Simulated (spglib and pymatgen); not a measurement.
Simulated powder pattern, Co Kα, λ = 1.79026 Å (kinematic, ideal powder, no thermal factors, no anomalous dispersion; the 14 strongest lines at most, above 1 %, up to 2θ = 90°):

```
2θ (°)  I/Imax (%)
------  ----------
23.30           26
40.94           13
43.38           96
47.64          100
55.69           57
61.17          2.7
64.58          4.0
74.57          2.3
76.26           37
76.51          9.2
81.27          2.3
85.73           17
88.77           20
```

Pick the candidate that matches the pattern.
A) Y(CoB)2, I4/mmm (No. 139), a = b = 3.5344 Å, c = 9.4117 Å, α = β = γ = 90.00°
B) Ce(CoP)2, I4/mmm (No. 139), a = b = 3.9116 Å, c = 9.3990 Å, α = β = γ = 90.00°
C) CeCo3B2, P6/mmm (No. 191), a = b = 5.1189 Å, c = 2.8915 Å, α = β = 90.00°, γ = 120.00°
D) Tb(CoB)2, I4/mmm (No. 139), a = b = 3.5378 Å, c = 9.4347 Å, α = β = γ = 90.00°

C, CeCo3B2, P6/mmm (No. 191), a = b = 5.1189 Å, c = 2.8915 Å, α = β = 90.00°, γ = 120.00°

Other candidates: Y(CoB)2, DFT-relaxed, Materials Project mp-3515; Ce(CoP)2, DFT-relaxed, Materials Project mp-5820; Tb(CoB)2, DFT-relaxed, Materials Project mp-3893.

Structure: Materials Project mp-4454, relaxed with DFT. (spglib and pymatgen; tolerance 0.01 Å.)
